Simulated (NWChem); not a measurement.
C₃H₆OSi; SMILES O=C1CC[SiH2]1

```xyz
11

O      0.4156    -2.0907     0.0552
C      0.1063    -0.9285    -0.0148
C     -1.3144    -0.3042    -0.0869
C     -0.9682     1.2083     0.1046
Si     0.9136     0.8658    -0.0211
H     -1.7490    -0.5156    -1.0735
H     -1.9908    -0.7298     0.6648
H     -1.2735     1.5815     1.0869
H     -1.4033     1.8629    -0.6544
H      1.7899     1.2821     1.1110
H      1.5682     1.2695    -1.2985
```
Atoms are numbered in this order, from 1.

Computed with NWChem. Medium grid unless said otherwise, to which SCAN and Minnesota functionals are sensitive. All runs use the structure optimised with B3LYP/6-31G* (spherical d). B3LYP is NWChem's, with the RPA form of VWN correlation. Total energies of different functionals are on different scales.

| level | energy (Ha) | highest occupied level (eV) | orbital gap (eV) | dipole (D) |
|---|---|---|---|---|
| B3LYP/def2-SVP | -482.3919 | -6.31 | 4.79 | 2.59 |
| PBE/def2-SVP | -481.9869 | -5.18 | 2.80 | 2.40 |
| PW91/def2-SVP | -482.2822 | -5.24 | 2.81 | 2.40 |
| B97-2/def2-SVP | -482.3201 | -6.34 | 4.91 | 2.65 |
| MN15-L/def2-SVP | -482.0795 | -5.71 | 3.59 | 2.64 |
| RPBE/def2-SVP | -482.3548 | -5.14 | 2.82 | 2.36 |
| BP86/def2-SVP | -482.3994 | -5.30 | 2.82 | 2.42 |
| r2SCAN/def2-SVP | -482.2335 | -5.49 | 3.22 | 2.58 |
| LC-BLYP (range parameter 0.33 per bohr)/def2-SVP | -481.6796 | -8.67 | 9.60 | 2.60 |
